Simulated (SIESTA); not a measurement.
**A self-consistent single point of Na₂Hf₂O₅ (P1, 9 atoms in the cell) with SIESTA**

Method of the run: SIESTA with GGA PBEsol, numerical atomic orbitals DZP, PseudoDojo PBEsol standard norm-conserving potentials (rewritten from UPF to PSML).

The input file:

```
# files in the folder: Na.psml Hf.psml O.psml (PseudoDojo PBEsol standard)
SystemName  Na2Hf2O5
SystemLabel na2hf2o5

NumberOfAtoms                9
NumberOfSpecies              3
%block ChemicalSpeciesLabel
  1 11 Na
  2 72 Hf
  3 8 O
%endblock ChemicalSpeciesLabel
LatticeConstant              1.0 Ang
%block LatticeVectors
     3.949860000    0.000000000    0.000000000
     0.000000000    3.949860000    0.000000000
     0.000000000    0.000000000    7.948350000
%endblock LatticeVectors
AtomicCoordinatesFormat      Bohr
%block AtomicCoordinatesAndAtomicSpecies
    -0.011472404   -0.002224318   -0.022980913  1
    -0.053749370   -0.018682777    7.483261216  1
     3.708049705    3.718432342    3.783514448  2
     3.752364385    3.688993721   11.255660713  2
     3.734622092    0.015629938    2.953798344  3
     3.739093120    0.017757221   12.056823408  3
     0.017025734    3.735181903    3.003274898  3
     0.026818704    3.728367131   12.086142848  3
     3.747632111    3.776921450    7.481308589  3
%endblock AtomicCoordinatesAndAtomicSpecies

XC.functional                GGA
XC.authors                   PBEsol
PAO.BasisSize                DZP
PAO.EnergyShift              0.01 Ry
MeshCutoff                   400 Ry
%block kgrid.MonkhorstPack
    4   0   0  0.0
    0   4   0  0.0
    0   0   2  0.0
%endblock kgrid.MonkhorstPack
OccupationFunction           MP
OccupationMPOrder            0
ElectronicTemperature        20.0 meV

MaxSCFIterations             150
SCF.Mixer.Method             Broyden
SCF.Mixer.Weight             0.25
SCF.Mixer.History            8
SCF.DM.Tolerance             1.0E-05
Diag.ParallelOverK           true
WriteForces                  true
```

Output (repeated stretches shortened):

```
reinit: Reading from file input.fdf

reinit: System Name: Na2Hf2O5
reinit: System Label: na2hf2o5

coor:   Atomic-coordinates input format  =     Cartesian coordinates
coor:                                            (in Bohr units)

siesta: Atomic coordinates (Bohr) and species
siesta:     -0.01147  -0.00222  -0.02298  1        1
siesta:     -0.05375  -0.01868   7.48326  1        2
siesta:      3.70805   3.71843   3.78351  2        3
siesta:      3.75236   3.68899  11.25566  2        4
siesta:      3.73462   0.01563   2.95380  3        5
siesta:      3.73909   0.01776  12.05682  3        6
siesta:      0.01703   3.73518   3.00327  3        7
siesta:      0.02682   3.72837  12.08614  3        8
siesta:      3.74763   3.77692   7.48131  3        9

siesta: System type = bulk

initatomlists: Number of atoms, orbitals, and projectors:      9   121   145

siesta: ******************** Simulation parameters ****************************
redata: Spin configuration                          = none
redata: Time-Reversal Symmetry                      = T
redata: Number of Atomic Species                    =        3
redata: Mesh Cutoff                                 =   400.0000 Ry
redata: Net charge of the system                    =     0.0000 |e|
redata: Min. number of SCF Iter                     =        0
redata: Max. number of SCF Iter                     =      150
redata: SCF convergence failure will abort job
redata: SCF mix quantity                            = Hamiltonian
redata: Mix DM or H after convergence               =   F
redata: Recompute H after scf cycle                 =   F
redata: Mix DM in first SCF step                    =   T
redata: No kicks to SCF
redata: DM Mixing Weight for Kicks                  =     0.5000
redata: Require Harris convergence for SCF          =   F
redata: Harris energy tolerance for SCF             =     0.000100 eV
   [... lines left out ...]
diag: Used triangular part                          = Lower
diag: Absolute tolerance                            =  0.100E-15
diag: Orthogonalization factor                      =  0.100E-05
diag: Memory factor                                 =  1.0000

superc: Internal auxiliary supercell:     5 x     5 x     3  =      75
superc: Number of atoms, orbitals, and projectors:    675   9075  10875

                        Single-point calculation

superc: Internal auxiliary supercell:     5 x     5 x     3  =      75
superc: Number of atoms, orbitals, and projectors:    675   9075  10875

outcell: Unit cell vectors (Ang):
        3.949860    0.000000    0.000000
        0.000000    3.949860    0.000000
        0.000000    0.000000    7.948350

outcell: Cell vector modules (Ang)   :    3.949860    3.949860    7.948350
outcell: Cell angles (23,13,12) (deg):     90.0000     90.0000     90.0000
outcell: Cell volume (Ang**3)        :    124.0053
new_DM -- step:     1
Initializing Density Matrix...

Attempting to read DM from file... Failed...
DM filled with atomic data:

InitMesh: MESH = 48 x 48 x 96 = 221184
InitMesh: Mesh cutoff (required, used) =   400.000   403.172 Ry

stepf: Methfessel-Paxton step function
       Using Hermite-Gauss polynomials of order  0
        iscf     Eharris(eV)        E_KS(eV)     FreeEng(eV)     dDmax    Ef(eV) dHmax(eV)
   scf:    1    -7768.475903    -7789.970808    -7789.970808  1.665338 -4.687714 10.184343
   scf:    2    -7810.207809    -7802.765398    -7802.765398  0.125239 -3.724030  3.933572
   scf:    3    -7804.101964    -7803.780361    -7803.780361  0.055352 -4.703885  1.230256
   scf:    4    -7803.891008    -7803.859615    -7803.859615  0.054082 -5.168299  0.779779
   scf:    5    -7803.688581    -7803.824142    -7803.824142  0.029077 -4.142990  0.682208
   scf:    6    -7803.903202    -7803.869911    -7803.869911  0.005253 -5.429238  0.296675
   [... 5 lines left out ...]
   scf:   12    -7803.882481    -7803.882481    -7803.882481  0.000051 -5.343891  0.000596
   scf:   13    -7803.882481    -7803.882481    -7803.882481  0.000027 -5.343891  0.000340
   scf:   14    -7803.882481    -7803.882481    -7803.882481  0.000018 -5.343924  0.000181
   scf:   15    -7803.882481    -7803.882481    -7803.882481  0.000011 -5.343934  0.000133
   scf:   16    -7803.882481    -7803.882481    -7803.882481  0.000007 -5.343936  0.000094
SCF Convergence by DM+H criterion
max |DM_out - DM_in|         :     0.0000072470
max |H_out - H_in|      (eV) :     0.0000944002
SCF cycle converged after 16 iterations

Using DM_out to compute the final energy and forces

siesta: E_KS(eV) =            -7803.8825

siesta: E_KS - E_eggbox =     -7803.8825

siesta: Atomic forces (eV/Ang):
     1    0.047539   -0.003785    0.116628
     2    0.035846   -0.028850   -0.043080
     3    0.289691    0.222319   -0.402520
     4   -0.000172    0.484344   -0.308871
     5    0.059242   -0.231680   -0.127511
     6    0.052558   -0.472575    0.066017
     7   -0.347633    0.042113   -0.154934
     8   -0.112961    0.075824    0.055550
     9    0.018624   -0.072678    0.850857
   Tot    0.042734    0.015033    0.052136
   Max    0.850857
   Res    0.261542    sqrt( Sum f_i^2 / 3N )
   Max    0.850857    constrained

Stress tensor Voigt[x,y,z,yz,xz,xy] (kbar):       -6.45       -4.94       -2.17       -0.11        0.09        0.13
(Free)E + p*V (eV/cell)    -7803.5328
Target enthalpy (eV/cell)    -7803.8825

siesta: Program's energy decomposition (eV):
siesta: Ebs     =     -1743.550052
siesta: Eions   =     10031.242031
siesta: Ena     =      1091.487658
siesta: Ekin    =      3808.816498
siesta: Enl     =     -1017.804225
siesta: Eso     =         0.000000
siesta: Edftu   =         0.000000
siesta: DEna    =        42.154010
siesta: DUscf   =         4.690751
siesta: DUext   =         0.000000
siesta: Ex      =     -1583.547626
siesta: Ec      =      -118.437516
siesta: Exc     =     -1701.985142
siesta: Eharris =     -7803.882481
siesta: Etot    =     -7803.882481
siesta: FreeEng =     -7803.882481

siesta: Atomic forces (eV/Ang):
siesta:      1    0.047539   -0.003785    0.116628
siesta:      2    0.035846   -0.028850   -0.043080
siesta:      3    0.289691    0.222319   -0.402520
siesta:      4   -0.000172    0.484344   -0.308871
siesta:      5    0.059242   -0.231680   -0.127511
siesta:      6    0.052558   -0.472575    0.066017
siesta:      7   -0.347633    0.042113   -0.154934
siesta:      8   -0.112961    0.075824    0.055550
siesta:      9    0.018624   -0.072678    0.850857
siesta: ----------------------------------------
siesta:    Tot    0.042734    0.015033    0.052136

siesta: Stress tensor (static) (eV/Ang**3):
siesta:    -0.004023    0.000084    0.000057
siesta:     0.000084   -0.003083   -0.000069
siesta:     0.000057   -0.000069   -0.001355

siesta: Cell volume =        124.005340 Ang**3

siesta: Pressure (static):
siesta:                Solid            Molecule  Units
siesta:           0.00003072         -0.00005474  Ry/Bohr**3
siesta:           0.00282019         -0.00502565  eV/Ang**3
siesta:           4.51844242         -8.05197510  kBar
```

The run converged in 16 iterations.

The starting cell comes from a database of computed structures (which also holds hypothetical and non-ambient phases and stackings), without a prior relaxation at this level. Its atoms were displaced at random from the sites of space group no. 123. Values carry the incompleteness of an atom-centred basis.

Cost on one core of a shared machine: roughly 90 s.
